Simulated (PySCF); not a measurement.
Gas-phase reaction: SnCl₃ + 3 H + SnHCl = 2 SnH₂Cl₂

Method: PySCF energies plus ideal-gas RRHO corrections (1 bar). † marks an energy on the PBE0/def2-TZVP geometry and frequencies. MP2 and CCSD(T) freeze the core. Open shells (unrestricted): SnCl₃ (multiplicity 2), H (multiplicity 2); the rest are closed-shell singlets. B3LYP is the form with VWN-RPA correlation. Sn: scalar-relativistic def2 core potential, no spin-orbit coupling. SnCl₃, SnHCl, SnH₂Cl₂: computed as isolated molecules; such fragments, hydroxides, amides, oligomers or adducts are transient or little studied in the gas. MP2 isn't extrapolated to the basis-set limit. CCSD(T) isn't extrapolated to the basis-set limit.

B3LYP/def2-TZVP† gives ΔH°(298 K) = -729 kJ.

### Question
What do MP2/def2-TZVPP†, CCSD(T)/def2-SVP†, r2SCAN/def2-TZVP† give?

### Answer
MP2/def2-TZVPP†: -739 kJ; CCSD(T)/def2-SVP†: -744 kJ; r2SCAN/def2-TZVP†: -741 kJ. For scale, ΔH°(298 K) is -729 kJ at this level, -766 kJ at ωB97M-V/def2-TZVP†, and runs from -815 to -601 kJ over the 17 levels computed.
